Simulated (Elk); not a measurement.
**Ni2H: spin-resolved bands and density of states**

Wanted: the exchange-split electronic structure of Ni2H.

Calculated with Elk 11.2.3 (patched build); PBE; all-electron APW+lo, Dirac cores, scalar-relativistic bands.

## Step 1: The structure

Symmetry: P-3m1, No. 164, trigonal system. Conventional cell: a = 2.643 Å, b = 2.643 Å, c = 4.308 Å, α = 90.00°, β = 90.00°, γ = 120.00°. Nearest to Ni lie 3 H at 1.83 Å. H has 6 Ni at 1.83 Å nearest. Farther neighbours are not listed.

## Step 2: The magnetic state

Bands and densities of states are read from a converged potential, so the magnetic state comes first.

This is the lowest of the starts that converged (ferro ++).

Moments are seeded by fields in the spheres (the last three columns under atoms), set against the wanted direction and reduced each loop.

elk.in

```
tasks
  0
  33
  73

xctype
  20

rgkmax
  7.0

nempty
  12

swidth
  0.003

reducebf
  0.5

epsengy
  1e-05

maxscl
  100

lmaxi
  3

spinpol
  .true.

sppath
  './'

avec
  4.99454614739 0.00000000000 0.00000000000
  -2.49727307369 4.32540384401 0.00000000000
  0.00000000000 0.00000000000 8.14094014489

atoms
  2
  'Ni.in'
  2
  0.3333333333 0.6666666667 0.2330000000   0.000000 0.000000 -0.050000
  0.6666666667 0.3333333333 0.7670000000   0.000000 0.000000 -0.050000
  'H.in'
  1
  0.0000000000 0.0000000000 0.0000000000   0.000000 0.000000 0.000000

ngridk
  10 10 6

plot3d
  0 0 0
  1 0 0
  0 1 0
  0 0 1
  14 14 22
```

Launch:

```console
OMP_NUM_THREADS=2 elk
```

Numbers of over 12 decimals in the logs are rounded to 6 here.

The log of the run:

```text
Warning(gndstate): core states of species 1 leak from the muffin-tin :   0.1050924398E-02

--- INFO.OUT ---
┌─────────────────────────┐
│ Elk code version 11.2.3 │
└─────────────────────────┘

All units are atomic (Hartree, Bohr, etc.)

┌─────────────────────────────────────────────────┐
│ Ground-state run starting from atomic densities │
└─────────────────────────────────────────────────┘

Lattice vectors :
   4.994546147       0.000000000       0.000000000
  -2.497273074       4.325403844       0.000000000
   0.000000000       0.000000000       8.140940145

Species : 1 (Ni)
 parameters loaded from : Ni.in
 name : nickel
 nuclear charge    :   -28.00000000
 electronic charge :    28.00000000
 atomic mass :    106991.5231
 muffin-tin radius :    2.148344142
 number of radial points in muffin-tin :    993
 inner part over the whole radius :   0.9956732295E-02
 number on inner part of muffin-tin    :    699
 approximate nuclear radius :   0.7325707712E-04
 number of mesh points to nuclear radius :    337
 atomic positions (lattice), magnetic fields (Cartesian) :
  1 :   0.33333333 -0.33333333  0.23300000    0.00000000  0.00000000 -0.05000000
  2 :  -0.33333333  0.33333333 -0.23300000    0.00000000  0.00000000 -0.05000000

Species : 2 (H)
 parameters loaded from : H.in
 name : hydrogen
 nuclear charge    :   -1.000000000
 electronic charge :    1.000000000
 atomic mass :    1837.362221
 muffin-tin radius :    1.253200749
 number of radial points in muffin-tin :    393
 inner part over the whole radius :   0.9745388617E-02
 number on inner part of muffin-tin    :    257
 approximate nuclear radius :   0.2766748019E-04
 number of mesh points to nuclear radius :     78
 atomic positions (lattice), magnetic fields (Cartesian) :
  1 :   0.00000000  0.00000000  0.00000000    0.00000000  0.00000000  0.00000000

Total number of atoms per unit cell :    3
Total muffin-tin volume :    91.31155118
 ratio of muffin-tin to unit cell volume :   0.5191925677

Spin treatment :
 spin-polarised
 global magnetic field (Cartesian) :    0.000000000       0.000000000       0.000000000
 collinear magnetisation in z-direction

Number of Bravais lattice symmetries :   24
Number of crystal symmetries         :   12
Crystal has inversion symmetry
Real symmetric eigensolver will be used

k-point grid :     10    10     6
k-point offset :    0.000000000       0.000000000       0.000000000
k-point set is reduced with full crystal symmetry group
Total number of k-points :       72

Muffin-tin radius times maximum |G+k| :    7.000000000
 using average radius
Maximum |G+k| for APW functions       :    3.783859438
Maximum (1/2)|G+k|²                   :    7.158796125
Maximum |G| for potential and density :    12.00000000
Constant for pseudocharge density :    6
 order of it for each species :   13  11
 order of it for pair densities of each species (exact exchange by exxq0 0: 13) :   13   4
Radial integration step length :    1

G-vector grid sizes :     20    20    32
Number of G-vectors :     5191

Maximum angular momentum used for
 APW functions            :    8
 outer part of muffin-tin :    6
 inner part of muffin-tin :    3

Number of empty states         :     36
Total number of valence states :    106
Total number of core states    :     24

Third-order local-orbitals added for an l without core states : T
Total number of local-orbitals :     52

Exchange-correlation functional :     20     0     0
 Perdew-Burke-Ernzerhof, Phys. Rev. Lett. 77, 3865 (1996)
 gradient requirement :    1
 generalised gradient approximation (GGA)

Smearing type :    3
 Fermi-Dirac
Smearing width :   0.3000000000E-02
Effective electronic temperature (K) :    947.3250744

Mixing type :    3
 Broyden mixing, J. Phys. A: Math. Gen. 17, L317 (1984)

Kohn-Sham potential initialised from atomic data

┌──────────────────────────────┐
│ Self-consistent loop started │
└──────────────────────────────┘

┌─────────────────┐
│ Loop number : 1 │
└─────────────────┘

Energies :
 Fermi                       :     0.195786
 sum of occupied eigenvalues :     -1753.8287919407
 electron kinetic            :      3089.9438701973
 core electron kinetic       :      2773.1754790975
 Coulomb                     :     -6005.0015668857
 Coulomb potential           :     -4673.3450055648
 nuclear-nuclear             :     -510.96166719128
 electron-nuclear            :     -6331.7810321672
 Hartree                     :      837.74113247277
 Madelung                    :     -3668.3290641033
 xc potential                :     -170.27923142208
 xc effective B-field        :    -0.64019038953373E-01
 external B-field            :      0.000000
 exchange                    :     -124.80364847222
 correlation                 :     -2.712213
 electron entropic           :    -0.35589234032328E-02
 total energy                :     -3042.5771168159
 (external B-field energy excluded from total)

Density of states at Fermi energy :    127.7358459
 (states/Hartree/unit cell)

Estimated indirect band gap :   0.2925871369E-03
 from k-point 12 to k-point 16
Estimated direct band gap   :   0.2500068566E-02
 at k-point 10

Charges :
 core                        :    24.00000000
 valence                     :    33.00000000
 interstitial                :    2.997338124
 muffin-tins (core leakage)
  species : 1 (Ni)
   atom 1                    :    26.61898077     (  0.1048066007E-02)
   atom 2                    :    26.61898077     (  0.1048066007E-02)
  species : 2 (H)
   atom 1                    :   0.7647003336     (   0.000000000    )
 total in muffin-tins        :    54.00266188
 total calculated charge     :    56.99734114
 total charge                :    57.00000000
 error                       :   0.2658860794E-02

Moments :
 interstitial                :  -0.1891446845
 muffin-tins
  species : 1 (Ni)
   atom 1                    :    1.134726746
   atom 2                    :    1.134726746
  species : 2 (H)
   atom 1                    :  -0.1559210175E-01
 total in muffin-tins        :    2.253861390
 total moment                :    2.064716706

[... earlier loops left out ...]

┌──────────────────┐
│ Loop number : 34 │
└──────────────────┘

Energies :
 Fermi                       :     0.263173
 sum of occupied eigenvalues :     -1747.3411239406
 electron kinetic            :      3090.5307691769
 core electron kinetic       :      2773.1604593771
 Coulomb                     :     -6005.2088330394
 Coulomb potential           :     -4672.1556473962
 nuclear-nuclear             :     -510.96166719128
 electron-nuclear            :     -6333.4708093917
 Hartree                     :      839.22364354362
 Madelung                    :     -3669.1310093413
 xc potential                :     -165.71350827638
 xc effective B-field        :    -0.27374501398606E-02
 external B-field            :      0.000000
 exchange                    :     -124.84573195379
 correlation                 :     -2.714229
 electron entropic           :    -0.33069355788043E-02
 total energy                :     -3042.2413320820
 (external B-field energy excluded from total)

Density of states at Fermi energy :    110.4831148
 (states/Hartree/unit cell)

Estimated indirect band gap :   0.8060599902E-04
 from k-point 42 to k-point 21
Estimated direct band gap   :   0.4164134065E-03
 at k-point 42

Charges :
 core                        :    24.00000000
 valence                     :    33.00000000
 interstitial                :    2.914526954
 muffin-tins (core leakage)
  species : 1 (Ni)
   atom 1                    :    26.69201791     (  0.1050924398E-02)
   atom 2                    :    26.69201791     (  0.1050924398E-02)
  species : 2 (H)
   atom 1                    :   0.7014372280     (   0.000000000    )
 total in muffin-tins        :    54.08547305
 total calculated charge     :    56.99733675
 total charge                :    57.00000000
 error                       :   0.2663254883E-02

Moments :
 interstitial                :  -0.2873975444E-01
 muffin-tins
  species : 1 (Ni)
   atom 1                    :   0.2445164810
   atom 2                    :   0.2445164810
  species : 2 (H)
   atom 1                    :  -0.3139996907E-02
 total in muffin-tins        :   0.4858929652
 total moment                :   0.4571532107

┌──────────────────────────────┐
│ Self-consistent loop stopped │
└──────────────────────────────┘

Warning : core states of species 1 leak from the muffin-tin :   0.1050924398E-02

Wrote STATE.OUT
```

Run time: 5.5 min. Hardware: 2 threads of Arm Neoverse V2, shared host; peak memory 0.16 GiB.

Spin moment in the muffin-tin sphere by atom:

```tsv
atom	spin moment in the muffin-tin sphere (μB)
Ni1	0.245
Ni2	0.245
H3	-0.003
```

Read from the output:

| Property | Result |
| --- | --- |
| density of states at the Fermi level | 4.060 states/eV/cell |
| moment between the spheres | -0.02874 μB |
| magnetization | 0.4572 μB |
| final state | ferromagnetic |

## Step 3: Bands and density of states

The potential is kept. Point names follow a standard table for this cell's lattice and can differ from other conventions. The density of states is interpolated from the levels on the mesh (so its value at the Fermi level can differ from the smeared one of the ground-state run), and the bands are solved anew along a path of special points.

elk.in

```
tasks
  10
  20
  15

xctype
  20

rgkmax
  7.0

nempty
  12

swidth
  0.003

reducebf
  0.5

epsengy
  1e-05

maxscl
  100

lmaxi
  3

spinpol
  .true.

sppath
  './'

avec
  4.99454614739 0.00000000000 0.00000000000
  -2.49727307369 4.32540384401 0.00000000000
  0.00000000000 0.00000000000 8.14094014489

atoms
  2
  'Ni.in'
  2
  0.3333333333 0.6666666667 0.2330000000   0.000000 0.000000 -0.000050
  0.6666666667 0.3333333333 0.7670000000   0.000000 0.000000 -0.000050
  'H.in'
  1
  0.0000000000 0.0000000000 0.0000000000   0.000000 0.000000 0.000000

ngridk
  10 10 6

wplot
  300 60 1
  -0.35000 0.25000

plot1d
  7 84
  0.00000000 0.00000000 0.00000000
  0.50000000 0.00000000 0.00000000
  0.33333333 0.33333333 0.00000000
  0.00000000 0.00000000 0.00000000
  0.00000000 0.00000000 0.50000000
  0.50000000 0.00000000 0.50000000
  0.33333333 0.33333333 0.50000000
```

Launch:

```console
OMP_NUM_THREADS=2 elk
```

The log of the run:

```text
┌─────────────────────────────────┐
│ Elk code version 11.2.3 started │
└─────────────────────────────────┘

Info(readinput): the functional depends on the density's gradient
 muffin-tin radial points multiplied by    2.00000
 (not where nrmtscf is given)

┌───────────────────┐
│ Current task : 10 │
└───────────────────┘
Info(checkmt): changed muffin-tin radius of species 1 (Ni) from   2.4000 to   2.1483
Info(checkmt): changed muffin-tin radius of species 2 (H) from   1.4000 to   1.2532

Info(writedos):
 Total density of states written to TDOS.OUT

 Partial density of states written to PDOS_Sss_Aaaaa.OUT
 for all species and atoms

 Spin-quantisation axis :    0.000000000       0.000000000       1.000000000

 Eigenvalues of a random matrix symmetrised with the site
 symmetries in the Yₗₘ basis written to ELMIREP.OUT for all
 species and atoms. Degenerate eigenvalues correspond to
 irreducible representations of each site symmetry group

 Interstitial density of states written to IDOS.OUT

 Fermi energy is at zero in plots

 DOS units are states/Hartree/unit cell

┌───────────────────┐
│ Current task : 20 │
└───────────────────┘

Info(bandstr):
 Band structure plot written to BAND.OUT

 Fermi energy is at zero in plot

 Vertex location lines written to BANDLINES.OUT

┌───────────────────┐
│ Current task : 15 │
└───────────────────┘

Info(writelsj):
 muffin-tin L, S and J expectation values written to LSJ.OUT

┌──────────────────┐
│ Elk code stopped │
└──────────────────┘
```

Wall time 86 s (2 threads); peak memory 0.23 GiB; 2.5 min of CPU time.

Electronic bands along the path, in eV, zero at the Fermi level; # counts the bands kept:

```tsv
point	up #9	up #10	up #11	up #12	down #9	down #10	down #11	down #12
Γ	-1.22	-1.22	-0.47	-0.47	-0.99	-0.99	-0.19	-0.19
0.47 of the way	-1.19	-1.00	-0.35	2.05	-0.94	-0.76	-0.07	2.19
M	-0.35	-0.24	0.32	2.04	-0.12	0.06	0.56	2.20
halfway	-0.40	-0.39	0.77	2.48	-0.12	-0.11	0.97	2.63
K	-0.53	-0.48	1.59	3.57	-0.26	-0.21	1.77	3.68
0.47 of the way	-0.84	-0.56	-0.38	3.24	-0.59	-0.32	-0.10	3.35
Γ	-1.22	-1.22	-0.47	-0.47	-0.99	-0.99	-0.19	-0.19
halfway	-1.04	-1.04	-0.49	-0.49	-0.80	-0.80	-0.21	-0.21
A	-0.82	-0.82	-0.58	-0.58	-0.59	-0.59	-0.29	-0.29
0.53 of the way	-0.73	-0.58	-0.43	-0.24	-0.50	-0.29	-0.18	0.01
L	-0.37	-0.29	-0.11	0.84	-0.11	-0.01	0.14	0.93
halfway	-0.46	-0.36	0.98	2.18	-0.18	-0.09	1.17	2.28
H	-0.45	-0.45	2.33	4.13	-0.17	-0.17	2.51	4.21
```

The density of states has structure finer than the step of the table below, so its rows give means over 0.5 eV, whole bins alone (the curve runs from -9.52 to 6.75 eV). Peaks (eV: height): up -2.99: 2.69, -2.01: 4.85, -1.58: 5.18, -0.38: 6.14; down -2.78: 2.65, -1.80: 4.64, -1.36: 4.89, -0.11: 5.99; Ni1 d up -2.99: 1.04, -2.39: 0.967, -1.58: 2.27, -0.38: 2.99; Ni1 d down -2.78: 1.01, -1.80: 2.00, -1.36: 2.13, -0.11: 2.91; H3 p up -3.65: 0.012, -2.01: 0.0241, -1.80: 0.025, 5.82: 0.0098.

Density of states against energy, zero at the Fermi level; means over each step; values in states/eV/cell:

```tsv
energy (eV)	up	down	Ni1 d up	Ni1 d down	H3 p up	H3 p down
-9.0	0.191	0.189	0.00567	0.00542	2.8e-4	2.8e-4
-8.5	0.218	0.215	0.0107	0.0101	3.2e-4	3.3e-4
-8.0	0.283	0.276	0.0211	0.0196	4.0e-4	4.0e-4
-7.5	0.496	0.461	0.0559	0.0490	4.0e-4	4.0e-4
-7.0	0.432	0.477	0.0608	0.0642	1.3e-4	1.6e-4
-6.5	3.3e-5	2.0e-4	5.2e-6	3.1e-5	0	0
-6.0	0.00158	0.00155	6.6e-5	5.3e-5	9.2e-6	9.2e-6
-5.5	0.0378	0.0363	0.00204	0.00175	3.5e-4	3.3e-4
-5.0	0.0822	0.0781	0.00656	0.00549	7.2e-4	6.9e-4
-4.5	0.157	0.137	0.0210	0.0156	0.00130	0.00115
-4.0	0.793	0.568	0.201	0.129	0.00771	0.00550
-3.5	0.947	1.02	0.284	0.281	0.00864	0.0101
-3.0	1.80	1.35	0.693	0.499	0.00624	0.00567
-2.5	1.90	1.78	0.724	0.668	0.00533	0.00556
-2.0	3.53	2.39	1.52	0.987	0.0175	0.0110
-1.5	3.19	4.26	1.39	1.85	0.0122	0.0208
-1.0	2.27	1.79	1.07	0.810	0.00382	0.00472
-0.5	4.21	2.84	2.04	1.36	0.00364	0.00320
0.0	0.865	3.15	0.382	1.52	0.00151	0.00269
0.5	0.492	0.663	0.189	0.277	0.00179	0.00166
1.0	0.390	0.434	0.127	0.155	0.00237	0.00216
1.5	0.316	0.365	0.0876	0.112	0.00278	0.00267
2.0	0.254	0.271	0.0586	0.0699	0.00303	0.00283
2.5	0.288	0.283	0.0615	0.0648	0.00395	0.00365
3.0	0.253	0.271	0.0511	0.0585	0.00349	0.00365
3.5	0.204	0.228	0.0390	0.0462	0.00288	0.00311
4.0	0.0360	0.0615	0.00670	0.0121	5.0e-4	7.7e-4
4.5	0.195	0.127	0.0336	0.0221	0.00345	0.00244
5.0	0.480	0.454	0.0824	0.0823	0.00773	0.00684
5.5	0.464	0.475	0.0720	0.0781	0.00915	0.00888
6.0	0.398	0.423	0.0577	0.0645	0.00808	0.00852
```

## Step 4: Outcome

| Quantity | Value |
| --- | --- |
| state | ferromagnetic |
| largest moment | 0.245 μB |

What this shows: Right at the Fermi level (the table gives means over its steps) the density of states is 0.76 states/eV a cell for spin up and 3.2 for spin down. Within the window shown, the centres of the Ni1 d states of the two spins lie 0.24 eV apart, a rough measure of the splitting of the spins. The state is the lowest of the starts that converged; no opposed start was among them. These are Kohn–Sham levels without spin–orbit coupling.

[Logs and program files are shortened in this print: banners, set-up blocks, solver, clock and traceback lines can be left out without a mark of their own.]

[Logs are printed without paths, hosts, clocks, repeated set-up lines and the standing remarks that a program may print on its own settings, such as how far it seeks lower states.]

[Hosts, paths, dates, database ids (printed as entryN), source tags and the programs' standing remarks are cut or masked in the printed files.]

[Where a cell is said to come from a database of computed structures, the database is the Materials Project.]
